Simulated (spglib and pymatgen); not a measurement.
K$_{2}$LiInAs$_{2}$ in Cmce

```cif
data_As16In8K16Li8
_chemical_formula_sum 'K16 Li8 In8 As16'
_space_group_name_H-M_alt 'Cmce'
_space_group_IT_number 64
_space_group_name_Hall '-C 2ac 2'
_cell_length_a 13.02283
_cell_length_b 15.79785
_cell_length_c 6.45444
_cell_angle_alpha 90.000
_cell_angle_beta 90.000
_cell_angle_gamma 90.000
loop_
_atom_site_label
_atom_site_type_symbol
_atom_site_symmetry_multiplicity
_atom_site_Wyckoff_symbol
_atom_site_fract_x
_atom_site_fract_y
_atom_site_fract_z
_atom_site_occupancy
K1 K 8 e 0.25000 0.32370 0.25000 1
K2 K 8 f 0.00000 0.17327 0.27569 1
Li1 Li 8 d 0.37966 0.00000 0.00000 1
In1 In 8 d 0.13153 0.00000 0.00000 1
As1 As 8 e 0.25000 0.10091 0.25000 1
As2 As 8 f 0.00000 0.40199 0.26929 1
```

Problem. What layers does a cut along (010) meet, and what is the surface unit cell?

Solution. Surface mesh 6.454 Å × 13.023 Å, angle 90.0°, area 84.06 Å². The stacking repeats (up to a lateral shift) every 7.899 Å. Layers (atoms within 0.1 Å grouped), per mesh:

```json
[
 {"layer": "1", "height (Å)": "0.02", "atoms": "K4", "gap to next (Å)": "1.19"},
 {"layer": "2", "height (Å)": "1.21", "atoms": "As4", "gap to next (Å)": "1.57"},
 {"layer": "3", "height (Å)": "2.79", "atoms": "In4 Li4", "gap to next (Å)": "1.57"},
 {"layer": "4", "height (Å)": "4.36", "atoms": "As4", "gap to next (Å)": "1.19"},
 {"layer": "5", "height (Å)": "5.55", "atoms": "K4", "gap to next (Å)": "2.38"}
]
```

Coordinates from mp-505431 of the Materials Project (computed, not measured). Worked out with spglib and pymatgen to 0.01 Å.
